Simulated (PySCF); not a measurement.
Gas-phase reaction: SbCl₅ + 5 F = SbF₅ + 5 Cl

Energies from PySCF, thermal terms from the rigid-rotor harmonic-oscillator model, ideal gas at 1 bar. † marks an energy on the PBE0/def2-TZVP geometry and frequencies; other levels use their own. Open shells (unrestricted): F (multiplicity 2), Cl (multiplicity 2); the rest are closed-shell singlets. Spin-orbit splitting is ignored; it lowers the true energy and changes the entropy of F, Cl. Sb: scalar-relativistic def2 core potential, no spin-orbit coupling.

```csv
level,"ΔH°(298 K), kJ"
BLYP/def2-TZVP†,___
PBE/def2-TZVP†,-660
PBE0/def2-QZVP†,-594
PBE0/def2-TZVP,___
LDA/def2-TZVP†,-771
```

Question: Fill in the missing entries.

Answer: 
- BLYP/def2-TZVP†, ΔH°(298 K), kJ: -720
- PBE0/def2-TZVP, ΔH°(298 K), kJ: -573
